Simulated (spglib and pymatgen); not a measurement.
```cif
data_Fe3O12P3
_chemical_formula_sum 'Fe3 P3 O12'
_space_group_name_H-M_alt 'P6422'
_space_group_IT_number 181
_space_group_name_Hall 'P 64 2 (0 0 2)'
_cell_length_a 5.31385
_cell_length_b 5.31385
_cell_length_c 11.71110
_cell_angle_alpha 90.000
_cell_angle_beta 90.000
_cell_angle_gamma 120.000
loop_
_atom_site_label
_atom_site_type_symbol
_atom_site_symmetry_multiplicity
_atom_site_Wyckoff_symbol
_atom_site_fract_x
_atom_site_fract_y
_atom_site_fract_z
_atom_site_occupancy
Fe1 Fe 3 d 0.50000 0.00000 0.50000 1
P1 P 3 c 0.50000 0.00000 0.00000 1
O1 O 12 k 0.42281 0.18684 0.07471 1
```

Task: List the strongest reflections for Ag Kα radiation (λ = 0.560885 Å).

Result: Simulated powder pattern, Ag Kα, λ = 0.560885 Å (kinematic, ideal powder, no thermal factors, no anomalous dispersion; the 30 strongest lines at most, above 1 %, up to 2θ = 30°):

```tsv
2θ (°)	I/Imax (%)	hkl
6.99	19	(1 0 -1 0)
7.51	2.0	(1 0 -1 1)
8.89	100	(1 0 -1 2)
12.12	4.3	(1 1 -2 0)
12.43	1.5	(1 1 -2 1)
13.04	6.5	(1 0 -1 4)
13.31	2.9	(1 1 -2 2)
14.00	8.4	(2 0 -2 0)
15.05	2.7	(2 0 -2 2)
16.27	2.8	(2 0 -2 3)
16.39	22	(1 1 -2 4)
17.84	1.6	(2 0 -2 4)
18.37	1.8	(1 1 -2 5)
18.76	2.2	(2 1 -3 1)
19.37	11	(2 1 -3 2)
21.07	1.7	(3 0 -3 0)
21.62	7.4	(2 1 -3 4)
21.72	13	(2 0 -2 6)
21.79	2.6	(3 0 -3 2)
23.19	1.3	(1 0 -1 8)
23.82	3.4	(3 0 -3 4)
24.37	3.6	(2 2 -4 0)
24.94	4.4	(2 1 -3 6)
25.27	4.4	(1 1 -2 8)
25.99	6.6	(3 1 -4 2)
27.74	2.7	(3 1 -4 4)
28.22	2.1	(4 0 -4 0)
28.61	2.2	(1 0 -1 10)
29.00	3.1	(2 1 -3 8)
29.59	2.4	(2 2 -4 6)
```

The structure is the DFT-relaxed one (GGA, GGA+U or r2SCAN) of Materials Project entry mp-19752. By spglib and pymatgen, symprec 0.01 Å.
